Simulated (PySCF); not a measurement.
Gas-phase reaction: 2 TaOCl3 + 4 ClO = 2 TaCl5 + 3 O2

Computed with PySCF (xtb for GFN2) and rigid-rotor harmonic-oscillator thermochemistry at 1 bar. † marks an energy on the PBE0/def2-TZVP geometry and frequencies; other levels use their own. Open shells (unrestricted): ClO (multiplicity 2, electronic degeneracy 4), O2 (multiplicity 3); the rest are closed-shell singlets. GFN2 has no spin-polarisation term. Spin-orbit splitting is ignored; it lowers the true energy and changes the entropy of ClO. Ta: scalar-relativistic def2 core potential, no spin-orbit coupling. The harmonic model lacks anharmonicity and excited electronic states, which grow with temperature; levels with a mode under 35 cm⁻¹ are left out. Soft modes under 120 cm⁻¹ make the harmonic entropy rough for TaOCl3, TaCl5.

```tsv
level	ΔE electronic, kJ	ΔH°(298 K), kJ	ΔS°(298 K), J/K	ΔG°(600 K), kJ
BLYP/def2-TZVP†	-344	-334	-203	-214
GFN2-xTB	-251	-241	-188	-130
M06-2X/def2-TZVP†	-456	-446	-203	-326
PBE/def2-SVP	-578	-568	-206	-446
PBE0/def2-TZVP	-456	-446	-203	-326
r2SCAN/def2-TZVP†	-474	-465	-203	-345
LDA/def2-TZVP†	-478	-468	-203	-348
ωB97M-V/def2-TZVP†	-443	-433	-203	-313
```
ΔH° is lowest at PBE/def2-SVP and highest at GFN2-xTB. No reference value is set beside these.
